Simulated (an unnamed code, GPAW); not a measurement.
# STM contrast on Mg/Pd(100)

Aim: Tersoff-Hamann images of Mg/Pd(100) at several biases.

Method: unnamed-code plane waves; slab in vacuum with a dipole correction, relaxation, in the first sound run; inputs show where later runs differ, in GPAW 26.7.0 and the unnamed code.

**1. The structure**

The cell holds 5 atoms: 4 Pd and 1 Mg. Its edges and angles: a = 2.751 Å, b = 2.751 Å, c = 22.040 Å, α = 90.0°, β = 90.0°, γ = 90.0°. Vacuum lies along c.

Structure file:

```cif
data_structure
_symmetry_space_group_name_H-M 'P 1'
_symmetry_Int_Tables_number 1
_cell_length_a 2.7506
_cell_length_b 2.7506
_cell_length_c 22.0397
_cell_angle_alpha 90.000
_cell_angle_beta 90.000
_cell_angle_gamma 90.000
_cell_volume 166.75
loop_
_atom_site_label
_atom_site_type_symbol
_atom_site_fract_x
_atom_site_fract_y
_atom_site_fract_z
_atom_site_occupancy
Pd1 Pd 0.50000 0.50000 0.31761 1
Pd2 Pd 0.00000 0.00000 0.40586 1
Pd3 Pd 0.50000 0.50000 0.49411 1
Pd4 Pd 0.00000 0.00000 0.58236 1
Mg5 Mg 0.50000 0.50000 0.68239 1
```

**2. Relaxation**

Forces are removed first; all later runs use this geometry. The lowest 2 atoms are held at bulk positions and keep their forces.

Contents of input.yaml:

```yaml
crystal:
  lattice:
    - [2.7506453788, 0.0, 0.0]
    - [0.0, 2.7506453788, 0.0]
    - [0.0, 0.0, 22.0396711773]
  atoms:
    - { symbol: Pd, position: [0.5, 0.5, 0.3176090942] }
    - { symbol: Pd, position: [0.0, 0.0, 0.4058590497] }
    - { symbol: Pd, position: [0.5, 0.5, 0.4941090052] }
    - { symbol: Pd, position: [0.0, 0.0, 0.5823589607] }
    - { symbol: Mg, position: [0.5, 0.5, 0.6823909058] }
kpoints:
  mp_grid: { grid: [11, 11, 1] }
hamiltonian:
  xc: pbe
scf:
  occupations: { method: fermi_dirac, width: 0.1 }
efield:
  axis: 3
  dipole_correction: true
  ramp_width: 0.05
relax:
  f_tol: 0.02
  max_steps: 60
  constraints: [{ sites: [0, 1] }]
output:
  write_potential: true
  write_density: true
  volumetric_format: npy
```

The run is started by

```
> dft run input.yaml --threads 2 --pin off --max-ram 4096MiB --backend cpu --events-out ev --progress --plain --runs-dir out
```

Numbers of over 12 decimals in the logs are rounded to 6 here.

The log of the run:

```text
Engine: dft, x86_64-unknown-linux-gnu
Pseudopotentials: kind: paw
Pseudopotential: Pd, paw, valence charge 18, recommended cutoff 420 eV (normal), Pd.paw
Pseudopotential: Mg, paw, valence charge 10, recommended cutoff 420 eV (normal), Mg.paw
Functional definition: PBE
  parameter kappa = 0.804
  parameter beta = 0.066725
  exchange = pbe_x(kappa = kappa, mu = beta*pi^2/3)
  correlation = pbe_c(beta = beta)
Crystal: 5 atoms, lattice volume = 166.753 Å³
Basis set: ecut = 420 eV, 3333 PW (Γ), exchange–correlation on 40×40×300 points (8 copies of the dense FFT grid, shifted against one another)
Bands: 50, of which v1, the nominal top of the filled ones, is band 41 counted from 1 (40 counted from 0)
Symmetry: 8 space group operations
Space group: P4mm (ITA 99), of the structure as read, at distance tolerance 5.5e-5 Å
k-points: 21 of 121
Non-local potential: Pd, projectors of the file, l = 0: 2, l = 1: 2, l = 2: 2, l = 3: 1
Non-local potential: Mg, projectors of the file, l = 0: 3, l = 1: 2, l = 2: 1
PAW form: soft (Blöchl's): semilocal exchange-correlation on the pseudo side does not see the compensation charge
PAW one-centre angular grid: Pd, 590 points (default); XC on 64 Gauss nodes
PAW one-centre angular grid: Mg, 110 points (default); XC on 64 Gauss nodes
Initial density: superposition of atomic densities (neutral atoms: chi_scale 0, normalization atom), corrected by the library's trained network
Initial wavefunctions: pseudopotential atomic-orbital guess
Functional: x = pbe(κ = 0.804, μ = 0.219515), c = pbe(β = 0.066725)
SCF iter   1: F=—  HF=-29814.594953 eV  |F-HF|=—  |Δ(HF+E_count)|=         —  Δρ=4.50e-3  dr2=2.80e-1  ethr=1.77e-3  p=0.044 e·Å  D=4.80e-2 V/Å  ΔV_dip=-1.06 eV  dr2_dipole=3.52e-2  V_vac-E_F(+/−)=3.82/4.88 eV  ⟨swp⟩=9.1  Hψ=4717  notcnv=0  defer=12
efield: sawtooth ramp at fractional position 0.9750 (placed from the atoms, in the widest stretch of the axis that holds none; the zero of the levels goes with the place), width 0.0500; the density the first Hamiltonian is built on has a dipole p = 0.044 e·Å; the dipole correction subtracts the counter field D = 4.80e-2 V/Å, which shifts the + side's vacuum level by -1.06 eV against the − side's; the planar-averaged density in the ramp window peaks in size at 3.2e-5 e/Å³
preconditioner: auto → LDOS  [metal: Δε(μ)=0.006 eV  Ē_g=6.739 eV  σ=0.100 eV  W_gap=0.02  n_scr=36 (ndim 8)  ℏωp=18.6 eV  f_vac=0.490  D(μ)=7.79/eV (n_scr^D=72)  β→1.0]
SCF iter   2: F=—  HF=-29814.597540 eV  |F-HF|=—  |Δ(HF+E_count)|=   2.59e-3  Δρ=4.03e-3  dr2=3.72e-2  ethr=3.41e-4  p=0.049 e·Å  D=5.30e-2 V/Å  ΔV_dip=-1.17 eV  dr2_dipole=6.89e-4  V_vac-E_F(+/−)=3.97/5.14 eV  ⟨swp⟩=2.2  Hψ=1636  notcnv=0  defer=25
SCF iter   3: F=—  HF=-29814.591867 eV  |F-HF|=—  |Δ(HF+E_count)|=   5.67e-3  Δρ=1.38e-3  dr2=1.82e-2  ethr=4.54e-5  p=0.045 e·Å  D=4.89e-2 V/Å  ΔV_dip=-1.08 eV  dr2_dipole=2.52e-4  V_vac-E_F(+/−)=3.98/5.06 eV  ⟨swp⟩=2.0  Hψ=1546  notcnv=0  defer=25
SCF iter   4: F=—  HF=-29814.591372 eV  |F-HF|=—  |Δ(HF+E_count)|=   4.94e-4  Δρ=7.18e-4  dr2=2.72e-3  ethr=2.22e-5  p=0.045 e·Å  D=4.91e-2 V/Å  ΔV_dip=-1.08 eV  dr2_dipole=3.59e-4  V_vac-E_F(+/−)=4.00/5.08 eV  ⟨swp⟩=1.0  Hψ=1025  notcnv=0  defer=25
SCF iter   5: F=—  HF=-29814.591373 eV  |F-HF|=—  |Δ(HF+E_count)|=   7.91e-7  Δρ=4.04e-4  dr2=6.69e-4  ethr=3.32e-6  p=0.046 e·Å  D=4.97e-2 V/Å  ΔV_dip=-1.10 eV  dr2_dipole=4.39e-5  V_vac-E_F(+/−)=3.99/5.09 eV  ⟨swp⟩=1.6  Hψ=1179  notcnv=0  defer=25
SCF iter   6: F=—  HF=-29814.591354 eV  |F-HF|=—  |Δ(HF+E_count)|=   1.92e-5  Δρ=1.33e-4  dr2=5.75e-5  ethr=8.16e-7  p=0.046 e·Å  D=4.99e-2 V/Å  ΔV_dip=-1.10 eV  dr2_dipole=3.28e-6  V_vac-E_F(+/−)=3.99/5.09 eV  ⟨swp⟩=1.9  Hψ=1179  notcnv=0  defer=25
SCF iter   7: F=—  HF=-29814.591354 eV  |F-HF|=—  |Δ(HF+E_count)|=   1.54e-7  Δρ=6.16e-5  dr2=1.70e-5  ethr=7.01e-8  p=0.046 e·Å  D=4.99e-2 V/Å  ΔV_dip=-1.10 eV  dr2_dipole=9.96e-8  V_vac-E_F(+/−)=3.99/5.09 eV  ⟨swp⟩=1.9  Hψ=1285  notcnv=0  defer=25
SCF iter   8: F=-29814.591351 eV  HF=-29814.591355 eV  |F-HF|=3.22e-6  |Δ(HF+E_count)|=   7.08e-7  Δρ=3.54e-5  dr2=3.95e-6  ethr=1.22e-8  p=0.046 e·Å  D=4.98e-2 V/Å  ΔV_dip=-1.10 eV  dr2_dipole=1.27e-7  V_vac-E_F(+/−)=3.99/5.09 eV  ⟨swp⟩=11.3  Hψ=8236  notcnv=0
SCF 1 converged in 8 iterations: F = -29814.591351 eV  dr2 = 3.95e-6
  greatest PAW one-centre occupation: 1.000 electrons in one spin orbital (limit 2), on the Mg atom at site 4 (counted from 0), in its partial waves of l = 0
relax step   1: F+E_penalty+E_count = -29814.59135142 eV  Δ(F+E_penalty+E_count) = +0.000e0 eV  max|allowed force component| = 1.366e0 eV/Å  Δτ_max = 0.0000 Å  (8 SCF iters, dr2 threshold 1.00e-5 eV, accepted)
Initial density: handed on by an earlier stage of this run
Initial wavefunctions: those handed on with the density
iter 1 solved again at ethr=3.38e-4 eV; its pass at ethr=3.10e-3 eV (dr2=2.77e-1 eV) is discarded
SCF iter   1: F=—  HF=-29814.878091 eV  |F-HF|=—  |Δ(HF+E_count)|=         —  Δρ=1.14e-2  dr2=2.52e-1  ethr=3.38e-4  p=0.046 e·Å  D=4.98e-2 V/Å  ΔV_dip=-1.10 eV  dr2_dipole=2.51e-2  V_vac-E_F(+/−)=4.01/5.11 eV  ⟨swp⟩=1.1  Hψ=4437  notcnv=0  defer=26
efield: sawtooth ramp at fractional position 0.9750 (handed on by an earlier solve), width 0.0500; the density the first Hamiltonian is built on has a dipole p = 0.046 e·Å; the dipole correction subtracts the counter field D = 4.98e-2 V/Å, which shifts the + side's vacuum level by -1.10 eV against the − side's; the planar-averaged density in the ramp window peaks in size at 9.0e-6 e/Å³
preconditioner: auto → LDOS  [metal: Δε(μ)=0.004 eV  Ē_g=6.953 eV  σ=0.100 eV  W_gap=0.01  n_scr=36 (ndim 8)  ℏωp=18.6 eV  f_vac=0.496  D(μ)=6.88/eV (n_scr^D=62)  β→1.0]
SCF iter   2: F=—  HF=-29814.852205 eV  |F-HF|=—  |Δ(HF+E_count)|=   2.59e-2  Δρ=6.25e-3  dr2=5.82e-2  ethr=3.07e-4  p=0.055 e·Å  D=5.94e-2 V/Å  ΔV_dip=-1.31 eV  dr2_dipole=7.48e-4  V_vac-E_F(+/−)=3.79/5.09 eV  ⟨swp⟩=2.1  Hψ=1942  notcnv=0  defer=26
SCF iter   3: F=—  HF=-29814.838621 eV  |F-HF|=—  |Δ(HF+E_count)|=   1.36e-2  Δρ=2.57e-3  dr2=2.24e-2  ethr=7.10e-5  p=0.054 e·Å  D=5.81e-2 V/Å  ΔV_dip=-1.28 eV  dr2_dipole=3.33e-4  V_vac-E_F(+/−)=3.82/5.10 eV  ⟨swp⟩=2.1  Hψ=1973  notcnv=0  defer=27
SCF iter   4: F=—  HF=-29814.834854 eV  |F-HF|=—  |Δ(HF+E_count)|=   3.77e-3  Δρ=7.05e-4  dr2=2.02e-3  ethr=2.73e-5  p=0.054 e·Å  D=5.82e-2 V/Å  ΔV_dip=-1.28 eV  dr2_dipole=1.25e-4  V_vac-E_F(+/−)=3.81/5.10 eV  ⟨swp⟩=2.0  Hψ=1589  notcnv=0  defer=27
SCF iter   5: F=—  HF=-29814.834717 eV  |F-HF|=—  |Δ(HF+E_count)|=   1.37e-4  Δρ=2.60e-4  dr2=9.35e-4  ethr=2.46e-6  p=0.054 e·Å  D=5.83e-2 V/Å  ΔV_dip=-1.28 eV  dr2_dipole=1.34e-4  V_vac-E_F(+/−)=3.81/5.10 eV  ⟨swp⟩=2.0  Hψ=1444  notcnv=0  defer=27
SCF iter   6: F=-29814.834634 eV  HF=-29814.834695 eV  |F-HF|=6.09e-5  |Δ(HF+E_count)|=   2.22e-5  Δρ=9.47e-5  dr2=4.78e-5  ethr=1.22e-7  p=0.054 e·Å  D=5.81e-2 V/Å  ΔV_dip=-1.28 eV  dr2_dipole=1.96e-5  V_vac-E_F(+/−)=3.81/5.09 eV  ⟨swp⟩=11.9  Hψ=9960  notcnv=0
SCF 2 converged in 6 iterations: F = -29814.834634 eV  dr2 = 4.78e-5
  Residual-converged pass: ⟨swp⟩=1.0  Hψ=1134  notcnv=0  max |occ|·‖R‖ = 6.9e-9 eV (tolerance 1.0e-8 eV)  dr2=4.78e-5  dr2_onsite=7.06e-7  max |Δocc| = 3.8e-11
relax step   2: F+E_penalty+E_count = -29814.83463390 eV  Δ(F+E_penalty+E_count) = -2.433e-1 eV  max|allowed force component| = 7.279e-2 eV/Å  Δτ_max = 0.1917 Å  (6 SCF iters, dr2 threshold 1.00e-4 eV, accepted)
SCF iter   1: F=—  HF=-29814.836424 eV  |F-HF|=—  |Δ(HF+E_count)|=         —  Δρ=1.24e-3  dr2=3.80e-3  ethr=2.20e-5  p=0.054 e·Å  D=5.81e-2 V/Å  ΔV_dip=-1.28 eV  dr2_dipole=4.50e-4  V_vac-E_F(+/−)=3.82/5.10 eV  ⟨swp⟩=3.0  Hψ=2354  notcnv=0  defer=28
efield: sawtooth ramp at fractional position 0.9750 (handed on by an earlier solve), width 0.0500; the density the first Hamiltonian is built on has a dipole p = 0.054 e·Å; the dipole correction subtracts the counter field D = 5.81e-2 V/Å, which shifts the + side's vacuum level by -1.28 eV against the − side's; the planar-averaged density in the ramp window peaks in size at 6.7e-6 e/Å³
preconditioner: auto → LDOS  [metal: Δε(μ)=0.007 eV  Ē_g=6.903 eV  σ=0.100 eV  W_gap=0.02  n_scr=36 (ndim 8)  ℏωp=18.6 eV  f_vac=0.496  D(μ)=6.93/eV (n_scr^D=62)  β→1.0]
SCF iter   2: F=—  HF=-29814.836214 eV  |F-HF|=—  |Δ(HF+E_count)|=   2.10e-4  Δρ=7.46e-4  dr2=2.05e-3  ethr=4.63e-6  p=0.054 e·Å  D=5.90e-2 V/Å  ΔV_dip=-1.30 eV  dr2_dipole=3.39e-4  V_vac-E_F(+/−)=3.80/5.10 eV  ⟨swp⟩=2.0  Hψ=1876  notcnv=0  defer=28
SCF iter   3: F=—  HF=-29814.835857 eV  |F-HF|=—  |Δ(HF+E_count)|=   3.57e-4  Δρ=2.78e-4  dr2=3.86e-4  ethr=2.50e-6  p=0.054 e·Å  D=5.89e-2 V/Å  ΔV_dip=-1.30 eV  dr2_dipole=1.73e-6  V_vac-E_F(+/−)=3.80/5.10 eV  ⟨swp⟩=2.0  Hψ=1681  notcnv=0  defer=28
SCF iter   4: F=—  HF=-29814.835806 eV  |F-HF|=—  |Δ(HF+E_count)|=   5.07e-5  Δρ=9.38e-5  dr2=5.47e-5  ethr=4.70e-7  p=0.054 e·Å  D=5.89e-2 V/Å  ΔV_dip=-1.30 eV  dr2_dipole=4.41e-6  V_vac-E_F(+/−)=3.80/5.10 eV  ⟨swp⟩=2.1  Hψ=1470  notcnv=0  defer=28
SCF iter   5: F=—  HF=-29814.835841 eV  |F-HF|=—  |Δ(HF+E_count)|=   3.51e-5  Δρ=4.12e-5  dr2=1.71e-5  ethr=6.67e-8  p=0.054 e·Å  D=5.90e-2 V/Å  ΔV_dip=-1.30 eV  dr2_dipole=1.88e-6  V_vac-E_F(+/−)=3.80/5.10 eV  ⟨swp⟩=1.8  Hψ=1274  notcnv=0  defer=28
SCF iter   6: F=—  HF=-29814.835841 eV  |F-HF|=—  |Δ(HF+E_count)|=   1.92e-7  Δρ=1.56e-5  dr2=1.31e-6  ethr=2.09e-8  p=0.054 e·Å  D=5.90e-2 V/Å  ΔV_dip=-1.30 eV  dr2_dipole=4.03e-8  V_vac-E_F(+/−)=3.80/5.10 eV  ⟨swp⟩=1.4  Hψ=1106  notcnv=0  defer=28
SCF iter   7: F=—  HF=-29814.835841 eV  |F-HF|=—  |Δ(HF+E_count)|=   7.85e-9  Δρ=8.07e-6  dr2=2.39e-7  ethr=1.60e-9  p=0.054 e·Å  D=5.90e-2 V/Å  ΔV_dip=-1.30 eV  dr2_dipole=7.66e-9  V_vac-E_F(+/−)=3.80/5.10 eV  ⟨swp⟩=2.0  Hψ=1379  notcnv=0  defer=28
SCF iter   8: F=-29814.835841 eV  HF=-29814.835841 eV  |F-HF|=4.06e-8  |Δ(HF+E_count)|=   4.01e-8  Δρ=3.96e-6  dr2=5.63e-8  ethr=1.22e-10  p=0.054 e·Å  D=5.90e-2 V/Å  ΔV_dip=-1.30 eV  dr2_dipole=2.72e-11  V_vac-E_F(+/−)=3.80/5.10 eV  ⟨swp⟩=9.7  Hψ=6944  notcnv=0
SCF 3 converged in 8 iterations: F = -29814.835841 eV  dr2 = 5.63e-8
relax step   3: F+E_penalty+E_count = -29814.83584111 eV  Δ(F+E_penalty+E_count) = -1.207e-3 eV  max|allowed force component| = 1.959e-2 eV/Å  Δτ_max = 0.0164 Å  (8 SCF iters, accepted)
NSCF: frozen V_eff on 21 k-points
the band table was solved once a step of the walk had ended and its energy, with any forces and stress, was formed, with the checks that follow a solve (5320 applications of the Hamiltonian). They found nothing against the state; the energy, forces and stress were not computed again (output.eigenvalues in the input reference)
WARN: The output density's exchange-correlation potential varies sharply where the density is thin. Do not read a vacuum level from v_tot or v_xc, or from such a field of the output density. On a cell that repeats whose density bears no net charge and no dipole along the vacuum's axis use v_es (v_loc + v_h of the components); under efield.dipole_correction with no amplitude use v_es + v_field, which holds any externa [...]
SCF converged after 8 iterations
Free energy (F): -29814.835841 eV
Harris-Foulkes:  -29814.835841 eV  (|F-HF|=4.06e-8)
Internal energy: -29814.613729 eV  (E = F + TS)
E sigma→0 (E₀):  -29814.724785 eV
Entropy (-TS):   -0.222112 eV (-44.422 meV/atom)
Fermi energy:    5.493712 eV
Dipole field:    D = 0.058962 V/Å  (p = 0.054336 e·Å, saw-weighted, corrected)
Work function:   Φ+ = 3.7962 eV   Φ− = 5.0957 eV
Levels:          The Fermi level and band energies are counted from a zero that moves with the ramp; work functions are not
--- Per-component energies (eV) ---
  E_band       = -1924.185491
  E_kinetic    = 2132.346435
  E_local      = -108487.655007  (includes V_loc(G=0)·N_el)
  E_nonlocal   = 965.199065
  E_hartree    = 52846.626637
  E_xc         = -703.096284
  E_vxc        = -882.993527  (∫ρ·V_xc dr)
  E_paw        = -15293.917008  (= ΣΔE_a)
  E_vpaw       = -1346.456015  (= ΣTr[D̂ρ^β])
  E_aug_tail   = 0.000864  (compensation charges beyond the density's cutoff)
  E_efield     = 0.001602  (sawtooth field / dipole correction)
  E_vefield    = 2.116565  (∫n·V_field dr)
  E_ewald      = 38725.879966
  E_smearing   = -0.222112  (= −TS)
  E_closure    = 0.000000  (closes the sum)
  Σ components = -29814.835841   (vs F -29814.835841, Δ=0.00e0)
--- Forces (eV/Å), atoms counted from 1 ---
  atom   1  Pd     0.00000000     0.00000000    -0.19814705
  atom   2  Pd    -0.00000000     0.00000000     0.20794752
  atom   3  Pd     0.00000000     0.00000000    -0.01958642
  atom   4  Pd    -0.00000000     0.00000000     0.00471966
  atom   5  Mg     0.00000000     0.00000000     0.00507696
  max |Σ_I F_I| component: 1.07e-5 eV/Å
--- Band table (eV; the first three rows and the last of 21) ---
  k-point 0: bands = [... 37 lower, 4.6168, 4.6168, 4.7157, 5.1224, 5.4491, 5.4900, 5.4900, 5.8467, ... 5 higher]
  k-point 1: bands = [... 37 lower, 4.4583, 4.6256, 4.8241, 4.9976, 5.2099, 5.3643, 5.5379, 6.3239, ... 5 higher]
  k-point 2: bands = [... 37 lower, 4.2355, 4.5400, 4.7108, 4.8411, 5.2681, 5.4983, 5.5459, 7.1735, ... 5 higher]
  k-point 20: bands = [... 37 lower, 5.6967, 5.7848, 5.9872, 7.8304, 8.7567, 9.5640, 10.5921, 10.7299, ... 5 higher]
--- Relaxed structure (3 steps of the walk, 3 accepted, 0 SCFs on fresh bases) ---
  F+E_penalty+E_count = -29814.83584111 eV   max|allowed force component| = 1.959e-2 eV/Å
  atoms:
    - { symbol: Pd, position: [0.5, 0.5, 0.3176090942] }
    - { symbol: Pd, position: [0.0, 0.0, 0.4058590497] }
    - { symbol: Pd, position: [0.5, 0.5, 0.497721] }
    - { symbol: Pd, position: [0, 0.0, 0.591688] }
    - { symbol: Mg, position: [0.5, 0.5, 0.674192] }
```

It took 31 s on 2 threads of Intel Xeon Platinum 8259CL at 2.50GHz (Skylake/Cascade Lake), shared host; peak memory 0.52 GiB; 60 s of CPU time.

Relaxation path:

```tsv
step	energy less that of the first step (eV)	largest force component (eV/Å)
1	0.0000	1.3664
2	-0.2433	0.0728
3	-0.2445	0.0196
```

Forces are held to the 8 operations that the run works with; a distortion that breaks them can't arise in this run.

The atoms that moved most (Å):

```tsv
atom	dx	dy	dz	length
Pd4	0.000	0.000	0.206	0.206
Mg5	0.000	0.000	-0.181	0.181
Pd3	0.000	0.000	0.080	0.080
```

Final coordinates:

```xyz
5
Lattice="2.7506 0.0000 0.0000 0.0000 2.7506 0.0000 0.0000 0.0000 22.0397" Properties=species:S:1:pos:R:3
Pd    1.3753    1.3753    7.0000
Pd    0.0000    0.0000    8.9450
Pd    1.3753    1.3753   10.9696
Pd    0.0000    0.0000   13.0406
Mg    1.3753    1.3753   14.8590
```

Numbers from this step:

```
free energy             : -29814.8358 eV
smearing term TS        : 0.2221 eV
symmetry operations     : 8
upper work function     : 3.796 eV
lower work function     : 5.096 eV
dipole along the normal : 0.05434 e·Å
dipole field            : 0.05896 V/Å
vacuum level above      : 9.290 eV
vacuum level below      : 10.59 eV
```

Table of electrostatic potential energy of an electron (with the applied field's), less the Fermi level, planar mean by z:

```tsv
z (Å)	electrostatic potential energy of an electron (with the applied field's), less the Fermi level, planar mean (eV)
0.0	4.45
0.5	5.02
1.0	5.10
1.5	5.10
2.0	5.10
2.5	5.10
3.0	5.09
3.5	5.09
4.0	5.08
4.5	5.04
5.0	4.88
5.5	4.26
6.0	1.76
6.5	-7.90
7.0	-15.2
7.5	-8.19
8.0	-1.44
8.5	-9.56
9.0	-15.2
9.5	-7.11
10.0	-0.612
10.5	-8.90
11.0	-15.3
11.5	-7.62
12.0	-0.437
12.5	-7.53
13.0	-15.5
13.5	-9.98
14.0	-2.93
14.5	-9.18
15.0	-13.3
15.5	-4.24
16.0	0.548
16.5	2.56
17.0	3.36
17.5	3.65
18.0	3.74
18.5	3.78
19.0	3.79
19.5	3.79
20.0	3.80
20.5	3.80
21.0	3.80
21.5	3.84
```

The valence density, planar mean oscillates, so the rows of the table below give means over windows of 1.98 Å about each position, cut where the curve ends. Its maxima inside the range that stand out by 2 % of the span (Å: e/Å³): 7.1: 2.21, 9.0: 2.25, 11.0: 2.22, 13.1: 2.24, 14.8: 1.79. Its minima: 7.9: 0.369, 10.0: 0.322, 12.0: 0.296, 14.1: 0.255.

Valence density, planar mean against z; means over each step:

```tsv
z (Å)	valence density, planar mean (e/Å³)
2.97	1.0e-4
4.95	0.0225
6.93	1.17
8.91	1.20
10.89	1.19
12.87	1.19
14.85	0.673
16.83	0.0213
18.81	4.6e-4
20.79	5.9e-6
```

The relaxation lowered the energy of the cell by 0.244 eV.

(Continued in part 2 of 3.)

[Logs are printed without paths, hosts, clocks, repeated set-up lines and the standing remarks that a program may print on its own settings, such as how far it seeks lower states.]

[Hosts, paths, dates, database ids (printed as entryN), source tags and the programs' standing remarks are cut or masked in the printed files.]
